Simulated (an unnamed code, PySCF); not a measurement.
Reaction (SMILES): CCCS + H+ → CCC[SH2+]
Geometries: B3LYP-D3(BJ)/def2-TZVP minima from the unnamed code, one conformer each, not searched for the lowest. Frequencies are from the unnamed code or PySCF.

Property: proton affinity (enthalpy at 298 K, with B3LYP-D3(BJ) rigid-rotor harmonic-oscillator terms), positive where the reaction releases energy, in kJ/mol. Valence correlation only, unless marked. No spin-orbit coupling. No relativistic terms. Basis-set limits of correlation are two-point, X^-3; Hartree-Fock from the larger set. [CCSD(T)-MP2]/basis is that difference in the basis named.

```
level                                                                 program  proton affinity (kJ/mol)  minus last row
-------------------------------------------------------------  --------------  ------------------------  --------------
HF/STO-3G                                                             unnamed                     991.1           194.3
HF/cc-pVTZ                                                            unnamed                     809.4            12.6
revPBE/def2-TZVPD                                                     unnamed                     811.2            14.4
B3LYP-D4/def2-TZVPD                                           unnamed + dftd4                     800.7             3.9
PBE0/STO-3G                                                           unnamed                     990.6           193.8
PBE0/def2-TZVP                                                        unnamed                     804.2             7.4
TPSSh-D4/def2-TZVPD                                             PySCF + dftd4                     811.6            14.8
r2SCAN0-D4/def2-TZVPD                                         unnamed + dftd4                     802.1             5.3
r2SCAN0/def2-TZVPD                                                    unnamed                     802.5             5.7
HSE06-D4/def2-TZVPD                                           unnamed + dftd4                     802.4             5.6
MP2/STO-3G                                                            unnamed                    1019.9           223.1
MP2/6-31G*                                                            unnamed                     779.2           -17.6
MP2/cc-pVTZ                                                           unnamed                     792.1            -4.7
MP2/cc-pwCVTZ                                                         unnamed                     795.1            -1.7
RI-MP2/cc-pV(Q+d)Z                                                    unnamed                     791.8            -5.0
RI-MP2/CBS(cc-pV(T+d)Z,cc-pV(Q+d)Z)                                   unnamed                     789.1            -7.7
SCS-MP2/6-31G*                                                        unnamed                     785.4           -11.4
CCSD/6-31G                                                            unnamed                     748.1           -48.7
CCSD(T)/6-31G                                                         unnamed                     748.0           -48.8
CCSD(T) with core electrons (1s frozen past Ne)/cc-pwCVTZ             unnamed                     802.6             5.8
RI-MP2/CBS(cc-pV(T+d)Z,cc-pV(Q+d)Z)+[CCSD(T)-MP2]/cc-pV(T+d)Z         unnamed                     796.8             0.0
```
